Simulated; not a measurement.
# Several settings converged on AlP (F-43m, 2 atoms in the cell)

```xyz
2
Lattice="0.0000 2.7437 2.7437 2.7437 0.0000 2.7437 2.7437 2.7437 0.0000" Properties=species:S:1:pos:R:3 pbc="T T T"
Al     0.0000     0.0000     0.0000
P      1.3718     1.3718     1.3718
```

Base method: PBE (plane waves, PAW).

Base settings: basis.ecutwfc = 420 eV; kpoints.mp_grid.grid = 8 8 8; hamiltonian.xc = pbe; hamiltonian.pseudopotentials = {kind: paw} (the program's default PAW files); scf.occupations.method = fermi_dirac; scf.occupations.width = 0.05 eV.

Core times come from one kind of shared machine, to one figure; runs under 30 s give none.

**Zone-centre phonons against the cutoff**

In this ladder: scf.occupations.method = fixed; scf.occupations.width = default; phonons.method = dfpt; phonons.dielectric = true; phonons.rigid_motions = translations.

The mesh stays at the base's, so the ladder's end is converged at best in this setting alone.

Frequencies are those of the unrelaxed cell, without the LO-TO term of polar crystals.

Only quantities that move along the ladder and can be compared are tabulated.

ε∞ and Born charges come from denser meshes that the program picks itself.

```csv
basis.ecutwfc,highest zone-centre frequency (cm⁻¹),largest Born charge (mean of the diagonal) (e),mean ε∞
210 eV,448.9,2.280,8.038
250 eV,433.5,2.263,8.093
295 eV,429.8,2.246,8.098
355 eV,432.2,2.240,8.100
420 eV,432.4,2.239,8.101
505 eV,432.3,2.239,8.101
630 eV,432.4,2.239,8.101
```

Coarsest basis.ecutwfc that holds the highest zone-centre frequency within 5 cm⁻¹ of the last step, with all finer ones: 250 eV; the step before is off by 17 cm⁻¹.

Coarsest basis.ecutwfc that holds the mean ε∞ within 0.02 of the last step, with all finer ones: 250 eV; the step before is off by 0.063.

Coarsest basis.ecutwfc that holds the largest Born charge (mean of the diagonal) within 0.005 e of the last step, with all finer ones: 355 eV; the step before is off by 0.007 e.

**The q mesh of the phonons**

In this ladder: kpoints.mp_grid.grid = 12 12 12; scf.occupations.method = fixed; scf.occupations.width = default; phonons.method = dfpt; phonons.dielectric = true; phonons.rigid_motions = translations.

Only quantities that move along the ladder and can be compared are tabulated.

Thermal sums run over frequencies interpolated from this q mesh.

```tsv
phonons.qmesh	zero-point energy (meV/atom)	vibrational free energy at 300 K (meV/atom)	core time / last (rough)
1 1 1	56.82	32.64	0.3
2 2 2	55.83	25.54	0.5
3 3 3	55.73	26.06	1
```

Coarsest phonons.qmesh that holds the vibrational free energy at 300 K within 2 meV/atom of the last step, with all finer ones: 2 2 2; the step before is off by 6.6 meV/atom.

Coarsest phonons.qmesh that holds the zero-point energy within 1 meV/atom of the last step, with all finer ones: 2 2 2; the step before is off by 1.1 meV/atom.

On the base run: the starting cell has typed, rounded lattice constants, without a prior relaxation at this level. Its lattice was rescaled by up to half a per cent.

Keys are those of the program.
